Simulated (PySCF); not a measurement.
Gas-phase reaction: 2 borazine + 2 O2 ⇌ B2H6 + 4 BO + 3 N2H2

Energies from PySCF, thermal terms from the rigid-rotor harmonic-oscillator model, ideal gas at 1 bar. † marks an energy on the PBE0/def2-TZVP geometry and frequencies. MP2 and CCSD(T) freeze the core. Open shells (unrestricted): O2 (multiplicity 3), BO (multiplicity 2); the rest are closed-shell singlets. MP2 isn't extrapolated to the basis-set limit; its ΔH°(298 K) is 1703.2 kJ in def2-SVP and 1687.8 kJ in def2-TZVPP. CCSD(T) isn't extrapolated to the basis-set limit. The harmonic model lacks anharmonicity and excited electronic states, which grow with temperature; levels with a mode under 35 cm⁻¹ are left out.

ΔH° and ΔS° at 298 K: CCSD(T)/def2-SVP† 1660 kJ, 716 J/K; HF/def2-TZVP† 1679 kJ, 716 J/K; MP2/def2-SVP† 1703 kJ, 716 J/K.

Q: With the heat capacities included, give log10 K (1 bar) at 500, 600, 1800, 2000, 2500 K from CCSD(T)/def2-SVP†, HF/def2-TZVP†, MP2/def2-SVP†.

A: 
```tsv
T (K)	CCSD(T)/def2-SVP†	HF/def2-TZVP†	MP2/def2-SVP†
500	-136.0	-138.0	-140.5
600	-107.1	-108.8	-110.9
1800	-12.1	-12.7	-13.3
2000	-7.5	-8.0	-8.6
2500	0.7	0.3	-0.2
```
